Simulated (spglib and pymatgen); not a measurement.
```cif
data_Mo2Ti2
_chemical_formula_sum 'Ti2 Mo2'
_space_group_name_H-M_alt 'Cmmm'
_space_group_IT_number 65
_space_group_name_Hall '-C 2 2'
_cell_length_a 3.18714
_cell_length_b 4.72085
_cell_length_c 4.25072
_cell_angle_alpha 90.000
_cell_angle_beta 90.000
_cell_angle_gamma 90.000
loop_
_atom_site_label
_atom_site_type_symbol
_atom_site_symmetry_multiplicity
_atom_site_Wyckoff_symbol
_atom_site_fract_x
_atom_site_fract_y
_atom_site_fract_z
_atom_site_occupancy
Ti1 Ti 2 c 0.00000 0.50000 0.50000 1
Mo1 Mo 2 a 0.00000 0.00000 0.00000 1
```

Task: Describe the stacking of atomic layers parallel to (100) and the surface mesh of an ideal cut.

Result: Surface mesh 4.251 Å × 4.721 Å, angle 90.0°, area 20.07 Å². The stacking repeats (up to a lateral shift) every 1.594 Å. Layers (atoms within 0.1 Å grouped), per mesh:

```csv
layer,height (Å),atoms,gap to next (Å)
1,0.00,Mo Ti,1.59
```

Coordinates from mp-1216655 of the Materials Project (computed, not measured). Analysis: spglib and pymatgen, 0.01 Å.
